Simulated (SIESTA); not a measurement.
A self-consistent single point of ZnS (P6_3mc, 4 atoms in the cell) with SIESTA.

Level of theory: SIESTA 5.4.2 with GGA PBE, numerical atomic orbitals TZP, PseudoDojo PBE standard norm-conserving potentials (rewritten from UPF to PSML).

```
CELL_PARAMETERS angstrom
      3.80580     0.00000     0.00000
     -1.90290     3.29592     0.00000
      0.00000     0.00000     6.23798
ATOMIC_POSITIONS crystal
  Zn 0.33333 0.66667 0.00014
  Zn 0.66667 0.33333 0.50014
  S  0.33333 0.66667 0.37486
  S  0.66667 0.33333 0.87486
```

Reference input (self-consistent single point, DFT, GGA PBE, numerical atomic orbitals TZP, PseudoDojo PBE standard norm-conserving potentials (rewritten from UPF to PSML)): XC.functional = GGA; XC.authors = PBE; potentials = PseudoDojo PBE standard; PAO.BasisSize = TZP; PAO.EnergyShift = 0.01 Ry; MeshCutoff = 300 Ry; kgrid.MonkhorstPack = 8 8 5; OccupationFunction = FD; ElectronicTemperature = 0.05 eV; MaxSCFIterations = 150; SCF.Mixer.Method = Broyden; SCF.Mixer.Weight = 0.1. This run's input differs from it in these lines:

```diff
@@ -30,5 +30,5 @@
 %block kgrid.MonkhorstPack
-    8   0   0  0.0
-    0   8   0  0.0
-    0   0   5  0.0
+    6   0   0  0.0
+    0   6   0  0.0
+    0   0   3  0.0
 %endblock kgrid.MonkhorstPack
```

The program printed (abridged):

```
        iscf     Eharris(eV)        E_KS(eV)     FreeEng(eV)     dDmax    Ef(eV) dHmax(eV)
   scf:    1   -11858.512809   -11933.788745   -11933.791259  1.206235  0.245970 35.498660
   scf:    2   -11983.904680   -11961.587335   -11961.587335  0.293831 -0.913313 20.917304
   scf:    3   -11980.196702   -11972.675803   -11972.675803  0.425501 -1.658736  7.071181
   scf:    4   -11974.011707   -11973.392644   -11973.392644  0.083495 -1.820275  4.536135
   scf:    5   -11973.498949   -11973.446270   -11973.446270  0.009235 -1.923481  4.234561
   [... 5 lines left out ...]
   scf:   11   -11973.830710   -11973.830704   -11973.830704  0.000596 -2.257695  0.003686
   scf:   12   -11973.830704   -11973.830704   -11973.830704  0.000050 -2.257408  0.002518
   scf:   13   -11973.830704   -11973.830704   -11973.830704  0.000041 -2.257300  0.001962
   scf:   14   -11973.830705   -11973.830704   -11973.830704  0.000078 -2.256690  0.000955
SCF Convergence by DM+H criterion
max |DM_out - DM_in|         :     0.0000777360
max |H_out - H_in|      (eV) :     0.0009546353
SCF cycle converged after 14 iterations

Using DM_out to compute the final energy and forces

siesta: E_KS(eV) =           -11973.8307

siesta: E_KS - E_eggbox =    -11973.8307

siesta: Atomic forces (eV/Ang):
     1    0.000092   -0.000054   -0.061059
     2   -0.000092    0.000054   -0.061059
     3    0.000038   -0.000023    0.037707
     4   -0.000038    0.000023    0.037707
   Tot    0.000000   -0.000000   -0.046704
   Max    0.061059
   Res    0.029297    sqrt( Sum f_i^2 / 3N )
   Max    0.061059    constrained

Stress tensor Voigt[x,y,z,yz,xz,xy] (kbar):       -7.71       -7.36       -5.98       -0.00       -0.00        0.31
(Free)E + p*V (eV/cell)   -11973.4880
   [... lines left out ...]
siesta: FreeEng =    -11973.830704
   [... lines left out ...]
siesta:    -0.004814    0.000192   -0.000000
siesta:     0.000192   -0.004592   -0.000000
siesta:    -0.000000   -0.000000   -0.003735

siesta: Cell volume =         78.246779 Ang**3

siesta: Pressure (static):
siesta:                Solid            Molecule  Units
siesta:           0.00004771          0.00003701  Ry/Bohr**3
siesta:           0.00438009          0.00339801  eV/Ang**3
siesta:           7.01767159          5.44421820  kBar
```

The run converged in 14 iterations. Against the reference run the free energy rises by 1.0 meV/atom, the pressure moves little (0.69 to 0.70 GPa), the largest force moves little (0.062 to 0.061 eV/Å) and the gap on the mesh moves little (2.507 to 2.506 eV).

The starting cell comes from a database of computed structures (which also holds hypothetical and non-ambient phases and stackings), without a prior relaxation at this level. Values carry the incompleteness of an atom-centred basis.
